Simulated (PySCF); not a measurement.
Gas-phase reaction: 2 WO2Cl2 + 4 ClO ⇌ 2 WOCl4 + 3 O2

Energies from PySCF (xtb for GFN2), thermal terms from the rigid-rotor harmonic-oscillator model, ideal gas at 1 bar. † marks an energy on the PBE0/def2-TZVP geometry and frequencies; other levels use their own. Open shells (unrestricted): ClO (multiplicity 2, electronic degeneracy 4), O2 (multiplicity 3); the rest are closed-shell singlets. GFN2 has no spin-polarisation term. Spin-orbit splitting is ignored; it lowers the true energy and changes the entropy of ClO. B3LYP is the form with VWN-RPA correlation. W: scalar-relativistic def2 core potential, no spin-orbit coupling. The harmonic model lacks anharmonicity and excited electronic states, which grow with temperature; levels with a mode under 35 cm⁻¹ are left out. Soft modes under 120 cm⁻¹ make the harmonic entropy rough for WO2Cl2, WOCl4.

ΔH° and ΔS° at 298 K: B3LYP/def2-TZVP† -335 kJ, -202 J/K; BLYP/def2-TZVP† -294 kJ, -202 J/K; GFN2-xTB -208 kJ, -184 J/K; M06-2X/def2-TZVP† -392 kJ, -202 J/K.

Task: With the heat capacities included, give log10 K (1 bar) at 500, 800, 1400, 1600, 2500 K from B3LYP/def2-TZVP†, BLYP/def2-TZVP†, GFN2-xTB, M06-2X/def2-TZVP†.

Result: 
```tsv
T (K)	B3LYP/def2-TZVP†	BLYP/def2-TZVP†	GFN2-xTB	M06-2X/def2-TZVP†
500	24.6	20.3	12.2	30.5
800	11.6	8.9	4.3	15.3
1400	2.5	0.9	-1.3	4.6
1600	0.9	-0.4	-2.2	2.8
2500	-2.8	-3.6	-4.5	-1.6
```
